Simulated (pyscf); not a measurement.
Thermochemistry of product channels of H₂N–Ti(Cl)(Cl)–Cl (SMILES [NH2][Ti]([Cl])([Cl])[Cl]) + H• (SMILES [H]) on the doublet surface, in kcal/mol, from ωB97M-D3(BJ)/def2-TZVP energies (ideal gas, 1 atm, RRHO with modes under 100 cm⁻¹ raised to 100, one conformer, R ln 2 for rigid chiral ones). Optimised with ωB97X-D3(BJ)/def2-SVP in PySCF.

| products | ΔE | ΔH(298 K) | ΔG(600 K) | ΔG(1200 K) |
|---|---|---|---|---|
| NH₂• (SMILES [NH2]) + Cl–TiH(Cl)–Cl (SMILES [Cl][TiH]([Cl])[Cl]) | ? | +26.2 | +21.6 | +19.1 |
| HN=Ti(Cl)–Cl (SMILES [NH]=[Ti]([Cl])[Cl]) + Cl• (SMILES [Cl]) + H₂ (SMILES [H][H]) | +64.8 | +63.7 | +46.2 | ? |
| [H₂N–Ti(Cl)–Cl]• (SMILES [NH2][Ti]([Cl])[Cl]) + HCl (SMILES Cl) | ? | -16.8 | -22.0 | -25.4 |

**Question.** What belongs in the gaps?

**Answer.** 
- NH₂• (SMILES [NH2]) + Cl–TiH(Cl)–Cl (SMILES [Cl][TiH]([Cl])[Cl]), ΔE: +26.0
- HN=Ti(Cl)–Cl (SMILES [NH]=[Ti]([Cl])[Cl]) + Cl• (SMILES [Cl]) + H₂ (SMILES [H][H]), ΔG(1200 K): +29.7
- [H₂N–Ti(Cl)–Cl]• (SMILES [NH2][Ti]([Cl])[Cl]) + HCl (SMILES Cl), ΔE: -19.7

These are energies of the channels, which say nothing of barriers. Left out: orbital degeneracy and the spin-orbit lowering of Cl. Open-shell species with a d-block atom are single-reference here; other states, and whether the spin sits on metal or ligand, were not checked.
